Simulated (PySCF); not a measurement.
PySCF input file for C₃H₃BO₃, SMILES C=C1OB(O)C1=O, HF/def2-TZVP. Geometry optimised at PBE0-D3(BJ)/def2-SVP. This is a generated structure with no PubChem entry under its InChIKey; it may be hypothetical. The values are those of a single conformer.

```python
import numpy as np
from pyscf import gto, scf, dft, lo
from pyscf.data import radii
from pyscf.prop.polarizability import rks as pol

mol = gto.M(
    atom='''
    C    -0.69840600    2.24768836   -0.00000000
    C    -0.37877439    0.95846106    0.00000000
    O    -1.23852690   -0.14457976   -0.00000000
    B    -0.21700901   -1.08495386    0.00000000
    O    -0.37868499   -2.40729586   -0.00000000
    C     0.88007437    0.12711298    0.00000000
    O     2.04756165    0.39616954   -0.00000000
    H     0.11033104    2.98000879    0.00000000
    H    -1.73575056    2.58722140    0.00000001
    H     0.45030265   -2.89638671    0.00000000
    ''',
    basis='def2-TZVP',
    charge=0,
    spin=0,
    symmetry=True,
    max_memory=1600,
    verbose=4,
)
mf = scf.RHF(mol).density_fit(auxbasis='def2-universal-jkfit')
mf.conv_tol = 1e-10
mf.max_cycle = 100
mf.kernel()
mf.analyze()

# [left out here: the lines that compute and print the populations, bond orders and multipoles]
```

Program output:

```
PySCF version 2.14.0

[INPUT] verbose = 4
[INPUT] num. atoms = 10
[INPUT] num. electrons = 50
[INPUT] charge = 0
[INPUT] spin (= nelec alpha-beta = 2S) = 0
[INPUT] symmetry True subgroup None
[INPUT] Mole.unit = angstrom
[INPUT] Symbol           X                Y                Z      unit          X                Y                Z       unit  Magmom
[INPUT]  1 C     -0.698406000000   2.247688360000   0.000000000000 AA   -1.319796063753   4.247515413773   0.000000000000 Bohr   0.0
[INPUT]  2 C     -0.378774390000   0.958461060000   0.000000000000 AA   -0.715779860099   1.811228904460   0.000000000000 Bohr   0.0
[INPUT]  3 O     -1.238526900000  -0.144579760000   0.000000000000 AA   -2.340476638907  -0.273216149555   0.000000000000 Bohr   0.0
[INPUT]  4 B     -0.217009010000  -1.084953860000   0.000000000000 AA   -0.410087595463  -2.050265653190   0.000000000000 Bohr   0.0
[INPUT]  5 O     -0.378684990000  -2.407295860000   0.000000000000 AA   -0.715610918584  -4.549129876199   0.000000000000 Bohr   0.0
[INPUT]  6 C      0.880074370000   0.127112980000   0.000000000000 AA    1.663099528549   0.240208719077   0.000000000000 Bohr   0.0
[INPUT]  7 O      2.047561650000   0.396169540000   0.000000000000 AA    3.869330741663   0.748651929495   0.000000000000 Bohr   0.0
[INPUT]  8 H      0.110331040000   2.980008790000   0.000000000000 AA    0.208495448638   5.631400461897   0.000000000000 Bohr   0.0
[INPUT]  9 H     -1.735750560000   2.587221400000   0.000000010000 AA   -3.280093178960   4.889139869614   0.000000018897 Bohr   0.0
[INPUT] 10 H      0.450302650000  -2.896386710000   0.000000000000 AA    0.850948681666  -5.473377632730   0.000000000000 Bohr   0.0

nuclear repulsion = 259.954619123102
point group symmetry = Cs
symmetry origin: [ 1.51178088e-09 -2.26767130e-09  3.77945225e-10]
symmetry axis x: [ 1.00000000e+00  9.74910382e-11 -2.94911042e-10]
symmetry axis y: [ 9.74910382e-11 -1.00000000e+00 -2.27841382e-10]
symmetry axis z: [-2.94911042e-10  2.27841314e-10 -1.00000000e+00]
num. orbitals of irrep A' = 162
num. orbitals of irrep A" = 73
number of shells = 89
number of NR pGTOs = 346
number of NR cGTOs = 235
basis = def2-TZVP
ecp = {}


[settings echo left out]
init E= -366.444974181237
HOMO (A') = -0.251382192201554  LUMO (A") = -0.0682495110502723  gap/eV = 4.98329
cycle= 1 E= -364.584874240436  delta_E= 1.86  |g|= 0.98  |ddm|= 2.78
HOMO (A') = -0.373021578986666  LUMO (A") = -0.00489447730525017  gap/eV = 10.01725
cycle= 2 E= -364.694521258035  delta_E= -0.11  |g|= 0.792  |ddm|= 1.14
HOMO (A") = -0.379766932470638  LUMO (A") = 0.0378916894724816  gap/eV = 11.36507
cycle= 3 E= -364.804202173126  delta_E= -0.11  |g|= 0.0963  |ddm|= 0.492
HOMO (A") = -0.374905925887276  LUMO (A") = 0.052639846414032  gap/eV = 11.63411
cycle= 4 E= -364.807605398845  delta_E= -0.0034  |g|= 0.0455  |ddm|= 0.14
HOMO (A") = -0.375788617156134  LUMO (A") = 0.0524469257314467  gap/eV = 11.65288
cycle= 5 E= -364.808176117205  delta_E= -0.000571  |g|= 0.0129  |ddm|= 0.061
HOMO (A") = -0.376636815930413  LUMO (A") = 0.0521995282829907  gap/eV = 11.66923
cycle= 6 E= -364.808281569  delta_E= -0.000105  |g|= 0.00637  |ddm|= 0.0283
HOMO (A") = -0.376018910250047  LUMO (A") = 0.0530814422015892  gap/eV = 11.67642
cycle= 7 E= -364.808311927514  delta_E= -3.04e-05  |g|= 0.00242  |ddm|= 0.0204
HOMO (A") = -0.376097212721135  LUMO (A") = 0.0531245263104573  gap/eV = 11.67972
cycle= 8 E= -364.808315688412  delta_E= -3.76e-06  |g|= 0.000943  |ddm|= 0.00735
HOMO (A") = -0.376062241519119  LUMO (A") = 0.0531357608503309  gap/eV = 11.67907
cycle= 9 E= -364.808316205159  delta_E= -5.17e-07  |g|= 0.000273  |ddm|= 0.00246
HOMO (A") = -0.376018029325006  LUMO (A") = 0.0531441057463026  gap/eV = 11.67810
cycle= 10 E= -364.80831625494  delta_E= -4.98e-08  |g|= 7.12e-05  |ddm|= 0.000637
HOMO (A") = -0.376026812167564  LUMO (A") = 0.0531312981263113  gap/eV = 11.67799
cycle= 11 E= -364.808316258843  delta_E= -3.9e-09  |g|= 2.47e-05  |ddm|= 0.000168
HOMO (A") = -0.376023359723501  LUMO (A") = 0.0531289184041278  gap/eV = 11.67783
cycle= 12 E= -364.808316259237  delta_E= -3.94e-10  |g|= 8.44e-06  |ddm|= 6e-05
HOMO (A") = -0.376023540352987  LUMO (A") = 0.0531290730727079  gap/eV = 11.67784
cycle= 13 E= -364.808316259281  delta_E= -4.39e-11  |g|= 3.49e-06  |ddm|= 1.92e-05
HOMO (A") = -0.376023426022436  LUMO (A") = 0.0531285750125746  gap/eV = 11.67782
Extra cycle  E= -364.808316259286  delta_E= -5e-12  |g|= 1.49e-06  |ddm|= 6.68e-06
converged SCF energy = -364.808316259286
**** SCF Summaries ****
Total Energy =                        -364.808316259285959
Nuclear Repulsion Energy =             259.954619123101736
One-electron Energy =                -1014.488040408967890
Two-electron Energy =                  389.725105026580195
Two-electron Coulomb Energy =          435.048310203348478
DFT Exchange-Correlation Energy =      -45.323205176768283
HOMO-LUMO gap [eV] =                    11.677820761419117
Wave-function symmetry = A'
[...]
pop of  2 O 2pz           1.73716
pop of  2 O 3px           0.00222
pop of  2 O 3py           0.00526
pop of  2 O 3pz           0.00252
pop of  2 O 4px           0.00171
pop of  2 O 4py           0.00082
pop of  2 O 4pz           0.00189
pop of  2 O 3dxy          0.00592
pop of  2 O 3dyz          0.00010
pop of  2 O 3dz^2         0.00341
pop of  2 O 3dxz          0.00390
pop of  2 O 3dx2-y2       0.00149
pop of  2 O 4dxy          0.00028
pop of  2 O 4dyz          0.00002
pop of  2 O 4dz^2         0.00038
pop of  2 O 4dxz          0.00030
pop of  2 O 4dx2-y2       0.00017
pop of  2 O 4f-3          0.00004
pop of  2 O 4f-2          0.00000
pop of  2 O 4f-1          0.00013
pop of  2 O 4f+0          0.00015
pop of  2 O 4f+1          0.00020
pop of  2 O 4f+2          0.00000
pop of  2 O 4f+3          0.00024
pop of  3 B 1s            1.99990
pop of  3 B 2s            0.69771
pop of  3 B 3s            0.00865
pop of  3 B 4s            0.00066
pop of  3 B 5s            0.00173
pop of  3 B 2px           0.68035
pop of  3 B 2py           0.64678
pop of  3 B 2pz           0.36260
pop of  3 B 3px           0.01410
pop of  3 B 3py           0.01082
pop of  3 B 3pz           0.00295
pop of  3 B 4px           0.00144
pop of  3 B 4py           0.00291
pop of  3 B 4pz           0.00018
pop of  3 B 3dxy          0.00467
pop of  3 B 3dyz          0.00682
pop of  3 B 3dz^2         0.00189
pop of  3 B 3dxz          0.00224
pop of  3 B 3dx2-y2       0.00260
pop of  3 B 4dxy          0.00135
pop of  3 B 4dyz          0.00036
pop of  3 B 4dz^2         0.00048
pop of  3 B 4dxz          0.00021
pop of  3 B 4dx2-y2       0.00149
pop of  3 B 4f-3          0.00090
pop of  3 B 4f-2          0.00017
pop of  3 B 4f-1          0.00164
pop of  3 B 4f+0          0.00080
pop of  3 B 4f+1          0.00019
pop of  3 B 4f+2          0.00050
pop of  3 B 4f+3          0.00055
pop of  4 O 1s            1.99999
pop of  4 O 2s            1.55034
pop of  4 O 3s            0.00260
pop of  4 O 4s            0.00133
pop of  4 O 5s            0.00001
pop of  4 O 2px           1.62350
pop of  4 O 2py           1.53561
pop of  4 O 2pz           1.79465
pop of  4 O 3px           0.00430
pop of  4 O 3py           0.00434
pop of  4 O 3pz           0.00156
pop of  4 O 4px           0.00174
pop of  4 O 4py           0.00092
pop of  4 O 4pz           0.00132
pop of  4 O 3dxy          0.00251
pop of  4 O 3dyz          0.00116
pop of  4 O 3dz^2         0.00355
pop of  4 O 3dxz          0.00156
pop of  4 O 3dx2-y2       0.00494
pop of  4 O 4dxy          0.00014
pop of  4 O 4dyz          0.00008
pop of  4 O 4dz^2         0.00033
pop of  4 O 4dxz          0.00010
pop of  4 O 4dx2-y2       0.00027
pop of  4 O 4f-3          0.00066
pop of  4 O 4f-2          0.00002
pop of  4 O 4f-1          0.00024
pop of  4 O 4f+0          0.00016
pop of  4 O 4f+1          0.00023
pop of  4 O 4f+2          0.00003
pop of  4 O 4f+3          0.00007
pop of  5 C 1s            1.99999
pop of  5 C 2s            0.97031
pop of  5 C 3s            0.00920
pop of  5 C 4s            0.00111
pop of  5 C 5s            0.00031
pop of  5 C 2px           0.90848
pop of  5 C 2py           1.07535
pop of  5 C 2pz           0.68770
pop of  5 C 3px           0.01134
pop of  5 C 3py           0.00525
pop of  5 C 3pz           0.00099
pop of  5 C 4px           0.00118
pop of  5 C 4py           0.00105
pop of  5 C 4pz           0.00037
pop of  5 C 3dxy          0.00746
pop of  5 C 3dyz          0.00046
pop of  5 C 3dz^2         0.00229
pop of  5 C 3dxz          0.00376
pop of  5 C 3dx2-y2       0.00294
pop of  5 C 4dxy          0.00090
pop of  5 C 4dyz          0.00008
pop of  5 C 4dz^2         0.00034
pop of  5 C 4dxz          0.00031
pop of  5 C 4dx2-y2       0.00076
pop of  5 C 4f-3          0.00117
pop of  5 C 4f-2          0.00008
pop of  5 C 4f-1          0.00022
pop of  5 C 4f+0          0.00045
pop of  5 C 4f+1          0.00104
pop of  5 C 4f+2          0.00044
pop of  5 C 4f+3          0.00128
pop of  6 O 1s            1.99999
pop of  6 O 2s            1.66884
pop of  6 O 3s            0.00853
pop of  6 O 4s            0.00063
pop of  6 O 5s            0.00007
pop of  6 O 2px           1.52493
pop of  6 O 2py           1.85643
pop of  6 O 2pz           1.33263
pop of  6 O 3px           0.00234
pop of  6 O 3py           0.00718
pop of  6 O 3pz           0.00044
pop of  6 O 4px           0.00032
pop of  6 O 4py           0.00106
pop of  6 O 4pz           0.00062
pop of  6 O 3dxy          0.00356
pop of  6 O 3dyz          0.00024
pop of  6 O 3dz^2         0.00244
pop of  6 O 3dxz          0.00402
pop of  6 O 3dx2-y2       0.00712
pop of  6 O 4dxy          0.00020
pop of  6 O 4dyz          0.00001
pop of  6 O 4dz^2         0.00013
pop of  6 O 4dxz          0.00006
pop of  6 O 4dx2-y2       0.00037
pop of  6 O 4f-3          0.00033
pop of  6 O 4f-2          0.00002
pop of  6 O 4f-1          0.00001
pop of  6 O 4f+0          0.00003
pop of  6 O 4f+1          0.00022
pop of  6 O 4f+2          0.00010
pop of  6 O 4f+3          0.00041
pop of  7 H 1s            0.85316
pop of  7 H 2s            0.00651
pop of  7 H 3s            0.00231
pop of  7 H 2px           0.00078
pop of  7 H 2py           0.00073
pop of  7 H 2pz           0.00017
pop of  8 H 1s            0.85753
pop of  8 H 2s            0.00668
pop of  8 H 3s            0.00229
pop of  8 H 2px           0.00122
pop of  8 H 2py           0.00025
pop of  8 H 2pz           0.00011
pop of  9 H 1s            0.60443
pop of  9 H 2s            0.00826
pop of  9 H 3s            0.00583
pop of  9 H 2px           0.00103
pop of  9 H 2py           0.00117
pop of  9 H 2pz           0.00134
 [note: PySCF takes these on meta-Lowdin orbitals]
 ** Mulliken atomic charges  **
charge of    0C =     -0.25766
charge of    1C =      0.18169
charge of    2O =     -0.45449
charge of    3B =      0.54236
charge of    4O =     -0.53823
charge of    5C =      0.30338
charge of    6O =     -0.42327
charge of    7H =      0.13635
charge of    8H =      0.13192
charge of    9H =      0.37795
Dipole moment(X, Y, Z, Debye): -0.19836, -0.81359,  0.00000
Mulliken charges [-0.2822  0.1533 -0.423   0.61   -0.494   0.1182 -0.3816  0.1668  0.1606
  0.3719] spin [0. 0. 0. 0. 0. 0. 0. 0. 0. 0.]
lowdin charges [-0.1477 -0.1873  0.3523 -0.675   0.1992 -0.162   0.1164  0.1397  0.1338
  0.2306] spin [0. 0. 0. 0. 0. 0. 0. 0. 0. 0.]
meta_lowdin charges [-0.2577  0.1817 -0.4545  0.5424 -0.5382  0.3034 -0.4233  0.1363  0.1319
  0.3779] spin [0. 0. 0. 0. 0. 0. 0. 0. 0. 0.]
IAO charges [-0.3134  0.1785 -0.4906  0.6177 -0.5777  0.2845 -0.4257  0.1661  0.1621
  0.3984] spin [0. 0. 0. 0. 0. 0. 0. 0. 0. 0.]
bond order C1-C2: Mayer 1.899, Wiberg (Lowdin) 2.088
bond order C1-O3: Mayer 0.040, Wiberg (Lowdin) 0.151
bond order C2-O3: Mayer 0.933, Wiberg (Lowdin) 1.322
bond order C2-B4: Mayer -0.066, Wiberg (Lowdin) 0.469
bond order O3-B4: Mayer 1.140, Wiberg (Lowdin) 1.662
bond order B4-O5: Mayer 1.299, Wiberg (Lowdin) 2.051
bond order C1-C6: Mayer 0.039, Wiberg (Lowdin) 0.183
bond order C2-C6: Mayer 0.895, Wiberg (Lowdin) 1.066
bond order O3-C6: Mayer 0.050, Wiberg (Lowdin) 0.211
bond order B4-C6: Mayer 0.921, Wiberg (Lowdin) 0.992
bond order C2-O7: Mayer -0.038, Wiberg (Lowdin) 0.138
bond order B4-O7: Mayer 0.022, Wiberg (Lowdin) 0.154
bond order C6-O7: Mayer 2.009, Wiberg (Lowdin) 2.712
bond order C1-H8: Mayer 0.954, Wiberg (Lowdin) 0.878
bond order C2-H8: Mayer -0.002, Wiberg (Lowdin) 0.126
bond order C1-H9: Mayer 0.966, Wiberg (Lowdin) 0.887
bond order C2-H9: Mayer -0.009, Wiberg (Lowdin) 0.120
bond order B4-H10: Mayer 0.027, Wiberg (Lowdin) 0.156
bond order O5-H10: Mayer 0.846, Wiberg (Lowdin) 0.927
dipole / D [-0.1984 -0.8136  0.    ] traceless quadrupole (Buckingham) / D A [[-12.3323 -10.9368  -0.    ]
 [-10.9368  12.0707   0.    ]
 [ -0.       0.       0.2615]]
ESP charges [-0.7355  0.425  -0.4099  0.5784 -0.5942  0.2001 -0.437   0.2717  0.2885
  0.4129]
Isotropic polarizability 52.5101423372
Polarizability anisotropy 34.4287484012
```

The calculation finished and met its thresholds.

Cost: about 50 core-seconds (a rough figure).
